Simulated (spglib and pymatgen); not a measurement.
Space group Fm-3m (No. 225); a = 7.4793 Å, b = 7.4793 Å, c = 7.4793 Å, α = 90.00°, β = 90.00°, γ = 90.00°

```csv
atom,site,symmetry,x,y,z
Eu,8c,-43m,0.2500,0.2500,0.2500
H,24e,4m.m,0.0000,0.0000,0.2303
Ru,4a,m-3m,0.0000,0.0000,0.0000
```

How many optical modes are there at Γ, of which symmetry, and which show in IR and Raman spectra?

Point group m-3m, 9 atoms in the primitive cell, 27 modes. Γ = A1g + Eg + T1g + 2T2g + 4T1u + T2u. Acoustic: T1u. IR active: 3T1u. Raman active: A1g + Eg + 2T2g. Silent: T1g + T2u. (Labels as in phonopy's character tables, standard setting.)

Coordinates from mp-634945 of the Materials Project (computed, not measured). Analysis: spglib and pymatgen, 0.01 Å.
